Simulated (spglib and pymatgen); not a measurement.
```cif
data_Ag4Lu24Te8
_chemical_formula_sum 'Lu24 Ag4 Te8'
_space_group_name_H-M_alt 'Pnma'
_space_group_IT_number 62
_space_group_name_Hall '-P 2ac 2n'
_cell_length_a 21.16378
_cell_length_b 4.00448
_cell_length_c 11.27776
_cell_angle_alpha 90.000
_cell_angle_beta 90.000
_cell_angle_gamma 90.000
loop_
_atom_site_label
_atom_site_type_symbol
_atom_site_symmetry_multiplicity
_atom_site_Wyckoff_symbol
_atom_site_fract_x
_atom_site_fract_y
_atom_site_fract_z
_atom_site_occupancy
Lu1 Lu 4 c 0.39200 0.25000 0.31470 1
Lu2 Lu 4 c 0.02740 0.25000 0.37730 1
Lu3 Lu 4 c 0.34000 0.25000 0.02940 1
Lu4 Lu 4 c 0.23180 0.25000 0.74140 1
Lu5 Lu 4 c 0.00730 0.75000 0.11030 1
Lu6 Lu 4 c 0.13960 0.25000 0.06160 1
Ag1 Ag 4 c 0.07660 0.25000 0.63340 1
Te1 Te 4 c 0.12650 0.75000 0.26780 1
Te2 Te 4 c 0.26410 0.25000 0.45780 1
```

Question: Decompose the zone-centre vibrations into irreducible representations and say which are IR or Raman active.

Answer: Point group mmm, 36 atoms in the primitive cell, 108 modes. Γ = 18Ag + 9B1g + 18B2g + 9B3g + 9Au + 18B1u + 9B2u + 18B3u. Acoustic: B1u + B2u + B3u. IR active: 17B1u + 8B2u + 17B3u. Raman active: 18Ag + 9B1g + 18B2g + 9B3g. Silent: 9Au. (Labels as in phonopy's character tables, standard setting.)

Question: Which tensor components does the point group allow?

Answer: Point group: mmm
Centre of inversion: yes
Chiral (Sohncke) group: no
Spontaneous polarisation: forbidden
Dielectric tensor: 3 independent; non-zero ε11, ε22, ε33
Piezoelectric tensor: all zero
Elastic tensor: 9 independent; non-zero C11, C12, C13, C22, C23, C33, C44, C55, C66

(Cartesian frame: a along x, b in the xy plane; Voigt indices.)

Coordinates from mp-569414 of the Materials Project (computed, not measured). Worked out with spglib and pymatgen to 0.01 Å.
